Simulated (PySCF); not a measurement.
Gas-phase reaction: SiCl₂F₂ + 2 Cl ⇌ SiCl₄ + F₂

Energies from PySCF, thermal terms from the rigid-rotor harmonic-oscillator model, ideal gas at 1 bar. † marks an energy on the PBE0/def2-TZVP geometry and frequencies. MP2 and CCSD(T) freeze the core. Open shells (unrestricted): Cl (multiplicity 2, electronic degeneracy 6); the rest are closed-shell singlets. Spin-orbit splitting is ignored; it lowers the true energy and changes the entropy of Cl. MP2 isn't extrapolated to the basis-set limit; its ΔH°(298 K) is 243.7 kJ in def2-SVP and 233.8 kJ in def2-TZVPP. CCSD(T) isn't extrapolated to the basis-set limit; its ΔH°(298 K) is 236.5 kJ in def2-SVP and 241.9 kJ in def2-TZVPP. The harmonic model lacks anharmonicity and excited electronic states, which grow with temperature; levels with a mode under 35 cm⁻¹ are left out.

ΔH° and ΔS° at 298 K: CCSD(T)/def2-SVP† 237 kJ, -126 J/K; HF/def2-TZVP† 444 kJ, -126 J/K; MP2/def2-TZVPP† 234 kJ, -126 J/K.

Task: With the heat capacities included, give log10 K (1 bar) at 1000, 1200, 1400, 1800, 2000 K from CCSD(T)/def2-SVP†, HF/def2-TZVP†, MP2/def2-TZVPP†.

Result: 
| T (K) | CCSD(T)/def2-SVP† | HF/def2-TZVP† | MP2/def2-TZVPP† |
|---|---|---|---|
| 1000 | -19.0 | -29.8 | -18.9 |
| 1200 | -17.0 | -26.0 | -16.9 |
| 1400 | -15.5 | -23.3 | -15.4 |
| 1800 | -13.6 | -19.6 | -13.5 |
| 2000 | -12.9 | -18.4 | -12.9 |
